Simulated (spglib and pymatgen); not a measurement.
Space group P4/nmm, origin choice 1 (No. 129); a = 4.425 Å, b = 4.425 Å, c = 9.950 Å, α = 90.00°, β = 90.00°, γ = 90.00°

```tsv
atom	site	symmetry	x	y	z
La	2c	4mm	0.0000	0.5000	0.2555
Ge	2c	4mm	0.5000	0.0000	0.1329
Ge	2b	-4m2	0.5000	0.5000	0.5000
Pd	2a	-4m2	0.0000	0.0000	0.0000
Rh	2c	4mm	0.5000	0.0000	0.3787
```

Question: Generate every atomic position in the conventional cell.

Answer: 10 atoms, in fractional coordinates:

```
atom       x       y       z
----  ------  ------  ------
La    0.0000  0.5000  0.2555
La    0.5000  0.0000  0.7445
Ge    0.0000  0.5000  0.8671
Ge    0.5000  0.0000  0.1329
Ge    0.0000  0.0000  0.5000
Ge    0.5000  0.5000  0.5000
Pd    0.0000  0.0000  0.0000
Pd    0.5000  0.5000  0.0000
Rh    0.0000  0.5000  0.6213
Rh    0.5000  0.0000  0.3787
```

Coordinates from mp-1222840 of the Materials Project (computed, not measured). (spglib and pymatgen; tolerance 0.01 Å.)
